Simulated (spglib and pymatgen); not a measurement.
Given:

```
CELL_PARAMETERS angstrom
      5.36357     0.00000     0.00000
      0.00000     4.03846     0.00000
     -1.36965     0.00000     7.50581
ATOMIC_POSITIONS crystal
  La 0.17723 0.25000 0.73592
  La 0.82277 0.75000 0.26408
  C  0.34692 0.25000 0.35825
  C  0.65308 0.75000 0.64175
  N  0.43176 0.75000 0.66077
  N  0.56824 0.25000 0.33923
  N  0.87739 0.75000 0.61845
  N  0.12261 0.25000 0.38155
  Cl 0.74522 0.25000 0.95801
  Cl 0.25478 0.75000 0.04199
```

Reduce this cell to its standard setting and name the space group.

Monoclinic, point group 2/m, Pearson symbol mP10; the primitive cell holds 10 atoms. Sites, in one of the equivalent choices of origin:

Space group P2₁/m (No. 11); a = 5.364 Å, b = 4.038 Å, c = 7.630 Å, α = γ = 90.00°, β = 100.34°

```csv
atom,site,symmetry,x,y,z
La,2e,m,0.1772,0.2500,0.7359
C,2e,m,0.3469,0.2500,0.3582
N,2e,m,0.5682,0.2500,0.3392
N,2e,m,0.1226,0.2500,0.3815
Cl,2e,m,0.2548,0.7500,0.0420
```

The structure is the DFT-relaxed one (GGA, GGA+U or r2SCAN) of Materials Project entry mp-567373. By spglib and pymatgen, symprec 0.01 Å.
